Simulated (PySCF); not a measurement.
Gas-phase reaction: 3 SiHCl → SiHCl3 + 2 SiH

Energies from PySCF (xtb for GFN2), thermal terms from the rigid-rotor harmonic-oscillator model, ideal gas at 1 bar. † marks an energy on the PBE0/def2-TZVP geometry and frequencies; other levels use their own. MP2 and CCSD(T) freeze the core. 6-31G* has spherical d functions here. Open shells (unrestricted): SiH (multiplicity 2); the rest are closed-shell singlets. GFN2 has no spin-polarisation term. Spin-orbit splitting is ignored; it lowers the true energy and changes the entropy of SiH. SiHCl: computed as isolated molecules; such fragments, hydroxides, amides, oligomers or adducts are transient or little studied in the gas. MP2 isn't extrapolated to the basis-set limit. CCSD(T) isn't extrapolated to the basis-set limit. Warning, large T1 diagnostic: SiH (CCSD(T)/def2-TZVPP†).

```csv
level,"ΔH°(298 K), kJ"
BLYP/def2-TZVP†,?
CCSD(T)/def2-SVP†,56
CCSD(T)/def2-TZVPP†,?
GFN2-xTB,207
HF/6-31G*,-7
HF/def2-TZVP†,?
MP2/def2-TZVPP†,57
PBE/def2-SVP,?
PBE0/def2-SVP†,61
```

Problem. Fill in the missing entries.

Solution. 
- BLYP/def2-TZVP†, ΔH°(298 K), kJ: 110
- CCSD(T)/def2-TZVPP†, ΔH°(298 K), kJ: 66
- HF/def2-TZVP†, ΔH°(298 K), kJ: -17
- PBE/def2-SVP, ΔH°(298 K), kJ: 89
